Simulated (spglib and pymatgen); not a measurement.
## EuFe4(CuO4)3: one structure

```
EuFe4(CuO4)3
1.0
   -3.74735     3.74735     3.74735
    3.74735    -3.74735     3.74735
    3.74735     3.74735    -3.74735
Eu Fe Cu O
1 4 3 12
Direct
  0.00000   0.00000   0.00000
  0.50000   0.50000   0.50000
  0.00000   0.00000   0.50000
  0.50000   0.00000   0.00000
  0.00000   0.50000   0.00000
  0.50000   0.50000   0.00000
  0.00000   0.50000   0.50000
  0.50000   0.00000   0.50000
  0.31154   0.16653   0.47807
  0.68846   0.83347   0.52193
  0.68846   0.16653   0.85499
  0.31154   0.83347   0.14501
  0.47807   0.31154   0.16653
  0.52193   0.68846   0.83347
  0.85499   0.68846   0.16653
  0.14501   0.31154   0.83347
  0.16653   0.47807   0.31154
  0.83347   0.52193   0.68846
  0.16653   0.85499   0.68846
  0.83347   0.14501   0.31154
```

Question: Give the reciprocal lattice vectors (with 2π) and the volume of the Brillouin zone.

Answer: rows in 1/Å:
```
0.0000  0.8384  0.8384
0.8384  0.0000  0.8384
0.8384  0.8384  0.0000
```

Zone volume 1.178 Å⁻³.

Question: Reduce the Γ-centred 6×6×6 Monkhorst–Pack mesh by symmetry and time reversal: how many points are left?

Answer: 18 of 216.

Coordinates from mp-1190091 of the Materials Project (computed, not measured). Worked out with spglib and pymatgen to 0.01 Å.
